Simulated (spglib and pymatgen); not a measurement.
Consider the following.

```xyz
4
Lattice="3.1462 0.0000 0.0000 -1.5731 2.7247 0.0000 0.0000 0.0000 10.1216" Properties=species:S:1:pos:R:3 pbc="T T T"
Li     1.5731     0.9082     5.0608
Mg     1.5731     0.9082     0.0000
Mg     0.0000     0.0000     7.5160
Mg     0.0000     0.0000     2.6056
```

### Question
Reduce this cell to its standard setting and name the space group.

### Answer
Hexagonal, point group -6m2, Pearson symbol hP4; the primitive cell holds 4 atoms. Sites, in one of the equivalent choices of origin:

Space group P-6m2 (No. 187); a = b = 3.146 Å, c = 10.122 Å, α = β = 90.00°, γ = 120.00°

```csv
atom,site,symmetry,x,y,z
Li,1f,-6m2,0.6667,0.3333,0.5000
Mg,1e,-6m2,0.6667,0.3333,0.0000
Mg,2g,3m.,0.0000,0.0000,0.2574
```

Coordinates from mp-1094665 of the Materials Project (computed, not measured). Analysis: spglib and pymatgen, 0.01 Å.
